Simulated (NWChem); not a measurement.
Everything below was run with NWChem. System: tetraantimony (Sb4), charge 0, spin multiplicity 1, at a geometry optimised with PBE0/def2-SVP with def2 effective core potentials on Sb. Level: LDA (SVWN5)/def2-TZVP with def2 effective core potentials on Sb.

NWChem printed:

```
             Northwest Computational Chemistry Package (NWChem) 7.3.0
             --------------------------------------------------------

                                NWChem Input Module
                                -------------------

 Scaling coordinates for geometry "geometry" by  1.889725989
 (inverse scale =  0.529177249)

 Turning off AUTOSYM since
 SYMMETRY directive was detected!

                             Geometry "geometry" -> ""
                             -------------------------

 Output coordinates in angstroms (scale by  1.889725989 to convert to a.u.)

  No.       Tag          Charge          X              Y              Z
 ---- ---------------- ---------- -------------- -------------- --------------
    1 Sb                  51.0000     0.00000000    -1.41526300    -1.00074200
    2 Sb                  51.0000     0.00000000     1.41526300    -1.00074200
    3 Sb                  51.0000    -1.41526400     0.00000000     1.00074200
    4 Sb                  51.0000     1.41526400     0.00000000     1.00074200

 Effective nuclear repulsion energy (a.u.)    2917.5984888120

            Nuclear Dipole moment (a.u.)
            ----------------------------
        X                 Y               Z
 ---------------- ---------------- ----------------
     0.0000000000     0.0000000000     0.0000000000

      Symmetry information
      --------------------

 Group name             C2v
 Group number             16
 Group order               4
 No. of unique centers     2

      Symmetry unique atoms

     1    3


 Summary of "ao basis" -> "" (spherical)
 ------------------------------------------------------------------------------
       Tag                 Description            Shells   Functions and Types
 ---------------- ------------------------------  ------  ---------------------
 *                         def2-tzvp                  on all atoms

                                 NWChem DFT Module
                                 -----------------

 Summary of "ao basis" -> "ao basis" (spherical)
 ------------------------------------------------------------------------------
       Tag                 Description            Shells   Functions and Types
 ---------------- ------------------------------  ------  ---------------------
 Sb                        def2-tzvp                16       50   6s5p3d2f

 Summary of "ao basis" -> "ao basis" (spherical)
 ------------------------------------------------------------------------------
[...]
 Vector   45  Occ=2.000000D+00  E=-2.062814D-01  Symmetry=a2
              MO Center=  1.3D-16,  2.6D-15,  2.8D-07, r^2= 5.5D+00
   Bfn.  Coefficient  Atom+Function         Bfn.  Coefficient  Atom+Function
  ----- ------------  ---------------      ----- ------------  ---------------
    16      0.242982  1 Sb px                66     -0.242982  2 Sb px
   117      0.242982  3 Sb py               167     -0.242982  4 Sb py
    10     -0.204881  1 Sb px                60      0.204881  2 Sb px
   111     -0.204881  3 Sb py               161      0.204881  4 Sb py
    13      0.188975  1 Sb px                63     -0.188975  2 Sb px

 Vector   46  Occ=2.000000D+00  E=-2.062812D-01  Symmetry=a1
              MO Center= -3.1D-16, -5.7D-17,  1.9D-06, r^2= 5.5D+00
   Bfn.  Coefficient  Atom+Function         Bfn.  Coefficient  Atom+Function
  ----- ------------  ---------------      ----- ------------  ---------------
    18      0.198394  1 Sb pz                68      0.198394  2 Sb pz
   118     -0.198395  3 Sb pz               168     -0.198395  4 Sb pz
    12     -0.167285  1 Sb pz                62     -0.167285  2 Sb pz
   112      0.167285  3 Sb pz               162      0.167285  4 Sb pz
    15      0.154298  1 Sb pz                65      0.154298  2 Sb pz

 Vector   47  Occ=0.000000D+00  E=-8.407358D-02  Symmetry=b1
              MO Center=  9.2D-16,  2.1D-10,  4.8D-01, r^2= 6.9D+00
   Bfn.  Coefficient  Atom+Function         Bfn.  Coefficient  Atom+Function
  ----- ------------  ---------------      ----- ------------  ---------------
   121      0.352474  3 Sb pz               171     -0.352474  4 Sb pz
   118      0.269708  3 Sb pz               168     -0.269708  4 Sb pz
    19     -0.249235  1 Sb px                69     -0.249235  2 Sb px
   119      0.249244  3 Sb px               169      0.249244  4 Sb px
   112     -0.213884  3 Sb pz               162      0.213884  4 Sb pz

 Vector   48  Occ=0.000000D+00  E=-8.407349D-02  Symmetry=a2
              MO Center= -3.2D-09, -2.1D-10, -1.8D-07, r^2= 7.2D+00
   Bfn.  Coefficient  Atom+Function         Bfn.  Coefficient  Atom+Function
  ----- ------------  ---------------      ----- ------------  ---------------
    19      0.352475  1 Sb px                69     -0.352475  2 Sb px
   120     -0.352475  3 Sb py               170      0.352475  4 Sb py
    16      0.269710  1 Sb px                66     -0.269710  2 Sb px
   117     -0.269709  3 Sb py               167      0.269709  4 Sb py
    10     -0.213885  1 Sb px                60      0.213885  2 Sb px

 Vector   49  Occ=0.000000D+00  E=-8.407349D-02  Symmetry=b2
              MO Center=  3.2D-09, -5.5D-16, -4.8D-01, r^2= 6.9D+00
   Bfn.  Coefficient  Atom+Function         Bfn.  Coefficient  Atom+Function
  ----- ------------  ---------------      ----- ------------  ---------------
    21      0.352476  1 Sb pz                71     -0.352476  2 Sb pz
    18      0.269709  1 Sb pz                68     -0.269709  2 Sb pz
    20     -0.249239  1 Sb py                70     -0.249239  2 Sb py
   120      0.249238  3 Sb py               170      0.249238  4 Sb py
    12     -0.213885  1 Sb pz                62      0.213885  2 Sb pz

 center of mass
 --------------
 x =   0.00000000 y =   0.00000000 z =   0.00000000

 moments of inertia (a.u.)
 ------------------
        3459.169885604068           0.000000000000           0.000000000000
           0.000000000000        3459.172329793826           0.000000000000
           0.000000000000           0.000000000000        3459.172552614936

     Multipole analysis of the density
     ---------------------------------

     L   x y z        total         alpha         beta         nuclear
     -   - - -        -----         -----         ----         -------
     0   0 0 0     -0.000000    -46.000000    -46.000000     92.000000

     1   1 0 0      0.000000      0.000000      0.000000      0.000000
     1   0 1 0      0.000000      0.000000      0.000000      0.000000
     1   0 0 1      0.000000      0.000000      0.000000      0.000000

     2   2 0 0    -74.700722   -201.863439   -201.863439    329.026155
     2   1 1 0      0.000000      0.000000      0.000000      0.000000
     2   1 0 1     -0.000000     -0.000000     -0.000000      0.000000
     2   0 2 0    -74.700736   -201.863213   -201.863213    329.025690
     2   0 1 1     -0.000000     -0.000000     -0.000000      0.000000
     2   0 0 2    -74.700699   -201.863174   -201.863174    329.025648

 Task  times  cpu:       10.8s     wall:       10.8s

 Total times  cpu:       10.8s     wall:       10.8s
```

**Question.** Write an NWChem input that would produce this output.

**Answer.** This is not unique; one that fits is 
```
start mol
memory heap 200 mb stack 900 mb global 1100 mb
geometry units angstroms nocenter noautoz
  Sb     0.000000    -1.415263    -1.000742
  Sb     0.000000     1.415263    -1.000742
  Sb    -1.415264     0.000000     1.000742
  Sb     1.415264     0.000000     1.000742
  symmetry group C2v
end
basis spherical
  * library def2-tzvp
end
ecp
  Sb library def2-ecp
end
dft
  xc slater vwn_5
  semidirect memsize 60000000 filesize 0
  iterations 100
end
task dft energy
```
